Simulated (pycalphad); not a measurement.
Source of the numbers: pycalphad with the COST 507 light-alloy database (1999); pressure 1 atm. The data set is of 1999 and partly superseded. Phase fractions are per mole of atoms.

Q: Give the equilibrium state of Al-3Ta (at.%) at 752 °C.

A: 
```
T = 1025.00 K, P = 101325 Pa, N = 1 mol of atoms
G = -48001 J/mol, H = 26534 J/mol, S = 72.72 J/(mol K)  (SER reference)
chemical potentials (J/mol): Al -44527, Ta -160316
phase             fraction      x(Al)      x(Ta)
LIQUID              0.8809     0.9998   0.000244
AL3M_D022           0.1191     0.7500     0.2500
```

Q: Give the equilibrium state of Al-3Ta (at.%) at 302 °C.

A: fcc, fraction 0.880, with <0.01 Ta at.%; AL3M_D022, fraction 0.120, with 25.0 Ta at.%.

Database names, with the compositions (at.%) that they take in these runs: AL3M_D022: Al 75 Ta 25.
